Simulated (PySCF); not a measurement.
Gas-phase reaction: InH + N2H2 ⇌ InH3 + 2 N

Energies from PySCF (xtb for GFN2), thermal terms from the rigid-rotor harmonic-oscillator model, ideal gas at 1 bar. † marks an energy on the PBE0/def2-TZVP geometry and frequencies; other levels use their own. Open shells (unrestricted): N (multiplicity 4); the rest are closed-shell singlets. GFN2 has no spin-polarisation term. In: scalar-relativistic def2 core potential, no spin-orbit coupling. InH, InH3: computed as isolated molecules; such fragments, hydroxides, amides, oligomers or adducts are transient or little studied in the gas. The harmonic model lacks anharmonicity and excited electronic states, which grow with temperature; levels with a mode under 35 cm⁻¹ are left out.

ΔH° and ΔS° at 298 K: GFN2-xTB 1486 kJ, 109 J/K; PBE/def2-TZVP† 834 kJ, 110 J/K; PBE0/def2-QZVP† 750 kJ, 110 J/K; PBE0/def2-SVP† 751 kJ, 110 J/K; ωB97X-V/def2-TZVP† 739 kJ, 110 J/K.

Question: With the heat capacities included, give log10 K (1 bar) at 500, 800, 1400, 1600, 2500 K from GFN2-xTB, PBE/def2-TZVP†, PBE0/def2-QZVP†, PBE0/def2-SVP†, ωB97X-V/def2-TZVP†.

Answer: 
| T (K) | GFN2-xTB | PBE/def2-TZVP† | PBE0/def2-QZVP† | PBE0/def2-SVP† | ωB97X-V/def2-TZVP† |
|---|---|---|---|---|---|
| 500 | -149.4 | -81.2 | -72.5 | -72.5 | -71.3 |
| 800 | -90.9 | -48.2 | -42.8 | -42.8 | -42.0 |
| 1400 | -48.8 | -24.4 | -21.3 | -21.3 | -20.9 |
| 1600 | -41.8 | -20.4 | -17.7 | -17.7 | -17.3 |
| 2500 | -24.0 | -10.3 | -8.6 | -8.6 | -8.3 |
